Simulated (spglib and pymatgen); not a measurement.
K3NaFeCl6 structure problem

```cif
data_Cl18Fe3K9Na3
_chemical_formula_sum 'K9 Na3 Fe3 Cl18'
_space_group_name_H-M_alt 'R-3m :H'
_space_group_IT_number 166
_space_group_name_Hall '-R 3 2"'
_cell_length_a 12.86098
_cell_length_b 12.86098
_cell_length_c 6.93520
_cell_angle_alpha 90.000
_cell_angle_beta 90.000
_cell_angle_gamma 120.000
loop_
_atom_site_label
_atom_site_type_symbol
_atom_site_symmetry_multiplicity
_atom_site_Wyckoff_symbol
_atom_site_fract_x
_atom_site_fract_y
_atom_site_fract_z
_atom_site_occupancy
K1 K 9 e 0.00000 0.50000 0.00000 1
Na1 Na 3 a 0.00000 0.00000 0.00000 1
Fe1 Fe 3 b 0.00000 0.00000 0.50000 1
Cl1 Cl 18 h 0.18255 0.09127 0.28579 1
```

### Question
With the formal charges K +1, Na +1, Fe +2, Cl -1, give the electrostatic site potentials and the Ewald energy per formula unit.

### Answer
Ewald energy -58.40 eV per K3NaFeCl6 (-5634 kJ/mol). Potentials: K (9e) -7.48 V, Na (3a) -8.72 V, Fe (3b) -16.21 V, Cl (18h) 8.87 V (zero of potential: the cell average). This is the point-charge term alone, without repulsion, polarisation or covalency.

Coordinates from mp-752477 of the Materials Project (computed, not measured). Worked out with spglib and pymatgen to 0.01 Å.
